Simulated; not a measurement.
Process, species as SMILES: CCCC[C]=O -> [CH2]CCCC=O
Each molecule is optimised on its own at B3LYP-D3(BJ)/def2-TZVP, one conformer each, not searched for the lowest. Frequencies are from the program.

Wanted: isomerisation energy (enthalpy at 298 K, with B3LYP-D3(BJ) rigid-rotor harmonic-oscillator terms), in kJ/mol. Correlated levels leave the core frozen unless marked. Open shells are spin-unrestricted. No spin-orbit coupling. No relativistic terms. CBS marks a two-point X^-3 extrapolation of the correlation energy; Hartree-Fock from the larger set. The bracket is a focal-point correction in the basis named.

```tsv
level	program	isomerisation energy (kJ/mol)	minus last row
HF/cc-pVDZ	unnamed code	29.5	-21.5
revPBE/def2-TZVPD	unnamed code	52.8	1.8
r2SCAN-D4/def2-TZVPD	unnamed code + dftd4	44.7	-6.3
B3LYP-D3(BJ)/def2-TZVPD	unnamed code + dftd3	50.2	-0.8
r2SCANh-D4/def2-TZVPD	unnamed code + dftd4	43.6	-7.4
CCSD(T)/cc-pwCVTZ	unnamed code	51.7	0.7
RI-MP2/CBS(cc-pVTZ,cc-pVQZ)+[CCSD(T)-MP2]/cc-pVTZ	unnamed code	51.0	0.0
```
